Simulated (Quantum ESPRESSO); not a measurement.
## Habitual settings against a tight run: TiO₂ (P1, 6 atoms in the cell)

Self-consistent single point.

```
TiO2
1.0
    4.59984     0.00000     0.00000
    0.00000     4.59984     0.00000
    0.00000     0.00000     2.95921
Ti O
2 4
Direct
  0.50324   0.50072   0.99637
  0.00005   0.00279   0.50117
  0.69721   0.69761   0.49527
  0.30031   0.29701   0.50690
  0.80549   0.19829   0.99187
  0.19370   0.80359   0.00842
```

Method: PBEsol, SSSP 1.1.2 efficiency (PBE) pseudopotentials (plane waves; Quantum ESPRESSO).

Base settings: ecutwfc = 55 Ry; ecutrho = 440 Ry; occupations = fixed; input_dft = pbesol; potentials = {Ti: ti_pbe_v1.4.uspp.F.UPF, O: O.pbe-n-kjpaw_psl.0.1.UPF}; K_POINTS = automatic 5 5 8 0 0 0; nbnd = 26; conv_thr = 1e-10 Ry; mixing_beta = 0.3.

Tight run (finer mesh or higher cutoff; not a proven limit): ecutwfc: 55 Ry → 77 Ry; ecutrho: 440 Ry → 616 Ry; conv_thr: 1e-10 Ry → 7.3e-11 Ry; K_POINTS: automatic 5 5 8 0 0 0 → automatic 7 7 11 0 0 0. It gave top of the valence band (on the code's own zero) 9.05 eV; gap on the k-point mesh 1.74 eV; pressure -3.33 GPa; largest force (vector length) 0.839 eV/Å.

Quick runs, as changes from the base:
- A: occupations: fixed → smearing; nbnd: 26 → default; K_POINTS: automatic 5 5 8 0 0 0 → automatic 4 4 4 1 1 1; smearing: default → gauss; degauss: default → 0.019992 Ry
- B: ecutwfc: 55 Ry → 38 Ry; ecutrho: 440 Ry → 304 Ry; K_POINTS: automatic 5 5 8 0 0 0 → automatic 8 8 8 1 1 1
- C: ecutwfc: 55 Ry → 33 Ry; ecutrho: 440 Ry → 264 Ry; occupations: fixed → smearing; nbnd: 26 → default; conv_thr: 1e-10 Ry → 7.3e-05 Ry; K_POINTS: automatic 5 5 8 0 0 0 → automatic 6 6 6 0 0 0; smearing: default → fd; degauss: default → 0.0099958 Ry
- D: ecutwfc: 55 Ry → 28 Ry; ecutrho: 440 Ry → 224 Ry; K_POINTS: automatic 5 5 8 0 0 0 → automatic 4 4 4 0 0 0
- E: ecutwfc: 55 Ry → 33 Ry; ecutrho: 440 Ry → 264 Ry; K_POINTS: automatic 5 5 8 0 0 0 → automatic 3 3 3 0 0 0

Dashes: pressure of C, not trusted under this conv_thr with d or f elements; time of E, under 30 s.

Gaps are read on each run's own mesh, which may miss the band edges.

The count of work is k-points × plane waves × bands × iterations; it is no time. Core times come from one kind of shared machine and are given to one figure; runs under 30 s give none.

The starting cell comes from a database of computed structures (which also holds hypothetical and non-ambient phases and stackings), without a prior relaxation at this level. Its atoms were displaced at random from the sites of space group no. 136. In the base run, with a pressure of about -3 GPa the cell is away from its equilibrium volume at this level.

| run | energy less tight (meV/atom) | pressure less tight (GPa) | largest miss in a force vector (eV/Å) | gap on the mesh less tight (eV) | count of work / tight | core time / tight (rough) |
|---|---|---|---|---|---|---|
| A | 9.3 | 0.01 | 0.011 | 0.466 | 0.063 | 0.08 |
| B | 65.8 | -7.00 | 0.005 | 0.129 | 0.25 | 0.3 |
| C | 268.1 | – | 0.011 | -0.020 | 0.039 | 0.04 |
| D | 970.1 | -67.11 | 0.120 | 0.028 | 0.024 | 0.03 |
| E | 278.8 | -24.11 | 0.046 | -0.027 | 0.013 | – |

Among the runs at the tight run's level, the energy misses run from 9.3 to 970.1 meV/atom.
